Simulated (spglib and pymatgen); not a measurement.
## Nd(Mo3Se4)2: a form to analyse

Space group R-3, hexagonal axes (No. 148); a = b = 9.5538 Å, c = 12.0156 Å, α = β = 90.00°, γ = 120.00°

```json
[
 {"atom": "Nd", "site": "3a", "symmetry": "-3.", "x": "0.0000", "y": "0.0000", "z": "0.0000"},
 {"atom": "Mo", "site": "18f", "symmetry": "1", "x": "0.0169", "y": "0.1707", "z": "0.4062"},
 {"atom": "Se", "site": "6c", "symmetry": "3.", "x": "0.0000", "y": "0.0000", "z": "0.2401"},
 {"atom": "Se", "site": "18f", "symmetry": "1", "x": "0.3763", "y": "0.0040", "z": "0.2492"}
]
```

Question: List the strongest reflections for Mo Kα radiation (λ = 0.71073 Å).

Answer: Simulated powder pattern, Mo Kα, λ = 0.71073 Å (kinematic, ideal powder, no thermal factors, no anomalous dispersion; the 30 strongest lines at most, above 1 %, up to 2θ = 45°):

| 2θ (°) | I/Imax (%) | hkl |
|---|---|---|
| 5.98 | 49 | (1 0 -1 1) |
| 8.38 | 25 | (0 1 -1 2) |
| 8.53 | 24 | (1 1 -2 0) |
| 10.42 | 11 | (0 2 -2 1) |
| 13.30 | 34 | (1 1 -2 3)+(2 -1 -1 3) |
| 13.49 | 31 | (3 -1 -2 1)+(2 1 -3 1) |
| 14.72 | 41 | (3 -2 -1 2)+(1 2 -3 2) |
| 14.81 | 42 | (3 0 -3 0) |
| 16.81 | 20 | (0 2 -2 4) |
| 17.72 | 36 | (0 1 -1 5) |
| 18.14 | 70 | (4 -3 -1 1)+(1 3 -4 1) |
| 18.88 | 50 | (2 1 -3 4)+(3 -1 -2 4) |
| 19.08 | 18 | (3 1 -4 2)+(4 -1 -3 2) |
| 19.95 | 100 | (4 -2 -2 3)+(2 2 -4 3) |
| 20.44 | 25 | (0006) |
| 21.85 | 15 | (5 -2 -3 1)+(3 2 -5 1) |
| 22.65 | 23 | (5 -3 -2 2)+(2 3 -5 2) |
| 25.59 | 40 | (3 2 -5 4)+(5 -2 -3 4) |
| 26.78 | 14 | (4 -2 -2 6)+(2 2 -4 6) |
| 29.87 | 23 | (6 0 -6 0) |
| 29.97 | 13 | (4 -3 -1 7)+(1 3 -4 7) |
| 30.43 | 10 | (3 -2 -1 8) |
| 32.66 | 14 | (1 5 -6 5)+(6 -5 -1 5) |
| 35.12 | 11 | (5 -3 -2 8)+(2 3 -5 8) |
| 35.51 | 18 | (2 2 -4 9)+(4 -2 -2 9) |
| 35.69 | 14 | (5 3 -8 2)+(8 -3 -5 2) |
| 36.47 | 11 | (0 6 -6 6)+(6 0 -6 6) |
| 37.10 | 14 | (7 -1 -6 5)+(6 1 -7 5) |
| 37.70 | 21 | (8 -5 -3 4)+(3 5 -8 4) |
| 44.99 | 10 | (5 3 -8 8)+(8 -3 -5 8) |

The structure is the DFT-relaxed one (GGA, GGA+U or r2SCAN) of Materials Project entry mp-1104295. Analysis: spglib and pymatgen, 0.01 Å.
